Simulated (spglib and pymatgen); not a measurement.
```yaml
crystal:
  lattice:
    - [4.63539, -3.97897, 0.00000]
    - [4.63539, 3.97897, 0.00000]
    - [-0.64090, 0.00000, 5.02788]
  atoms:
    - { symbol: Sn, position: [0.29356, 0.70644, 0.50000] }
    - { symbol: Sn, position: [0.70644, 0.29356, 0.50000] }
    - { symbol: Sn, position: [0.21415, 0.21415, 0.01383] }
    - { symbol: Sn, position: [0.78585, 0.78585, 0.98617] }
    - { symbol: O, position: [0.39207, 0.39207, 0.30382] }
    - { symbol: O, position: [0.60793, 0.60793, 0.69618] }
    - { symbol: F, position: [0.85572, 0.49322, 0.20177] }
    - { symbol: F, position: [0.14428, 0.50678, 0.79823] }
    - { symbol: F, position: [0.50678, 0.14428, 0.79823] }
    - { symbol: F, position: [0.49322, 0.85572, 0.20177] }
```

**Question.** What is the symmetry of this crystal? Give space group, standard cell and sites.

**Answer.** Monoclinic, point group 2/m, Pearson symbol mS20; the primitive cell holds 10 atoms. Sites, in one of the equivalent choices of origin:

Space group C2/m (No. 12); a = 9.271 Å, b = 7.958 Å, c = 5.069 Å, α = γ = 90.00°, β = 97.26°

| atom | site | symmetry | x | y | z |
|---|---|---|---|---|---|
| Sn | 4h | 2 | 0.5000 | 0.2064 | 0.5000 |
| Sn | 4i | m | 0.2142 | 0.0000 | 0.0138 |
| O | 4i | m | 0.3921 | 0.0000 | 0.3038 |
| F | 8j | 1 | 0.1745 | 0.3188 | 0.2018 |

Structure: Materials Project mp-27480, relaxed with DFT. By spglib and pymatgen, symprec 0.01 Å.
